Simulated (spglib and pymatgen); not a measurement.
LiIn(WO4)2: one structure

```
LiIn(WO4)2
1.0
    4.85979    -5.90632     0.00000
    4.85979     5.90632     0.00000
   -0.14323     0.00000     5.09499
Li In W O
2 2 4 16
Direct
  0.15794   0.84206   0.75000
  0.84206   0.15794   0.25000
  0.66708   0.33292   0.75000
  0.33292   0.66708   0.25000
  0.67052   0.84156   0.75297
  0.32948   0.15844   0.24703
  0.15844   0.32948   0.74703
  0.84156   0.67052   0.25297
  0.59100   0.69898   0.06835
  0.40900   0.30102   0.93165
  0.30102   0.40900   0.43165
  0.69898   0.59100   0.56835
  0.44471   0.80529   0.60611
  0.55529   0.19471   0.39389
  0.19471   0.55529   0.89389
  0.80529   0.44471   0.10611
  0.09429   0.19503   0.05689
  0.90571   0.80497   0.94311
  0.80497   0.90571   0.44311
  0.19503   0.09429   0.55689
  0.93416   0.30970   0.60585
  0.06584   0.69030   0.39415
  0.69030   0.06584   0.89415
  0.30970   0.93416   0.10585
```

Problem. Give the reciprocal lattice vectors (with 2π) and the volume of the Brillouin zone.

Solution. rows in 1/Å:
```
 0.6464  -0.5319   0.0182
 0.6464   0.5319   0.0182
 0.0000   0.0000   1.2332
```

Zone volume 0.8481 Å⁻³.

Problem. How many irreducible k-points remain of a Γ-centred 6×6×9 mesh, with time reversal?

Solution. 97 of 324.

The structure is the DFT-relaxed one (GGA, GGA+U or r2SCAN) of Materials Project entry mp-1190195. Analysis: spglib and pymatgen, 0.01 Å.
